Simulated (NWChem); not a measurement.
Isomers of C₃H₅FO, each optimised at PBE0/def2-SVP with NWChem, gas phase unless a solvent is named. Flexible species stand in one conformer each, which need not be the lowest.  Relative energies count from the lowest isomer at each level and are electronic, without zero-point energy, on those geometries.

A: FC1COC1
B: O[C@H]1C[C@@H]1F
C: CO/C=C/F
D: FC(OC)=C

### Question
Rank them by relative energy, PBE0/def2-SVP (kcal/mol), lowest first.

### Answer
D (0.0), B (4.4), A (6.5), C (10.8)
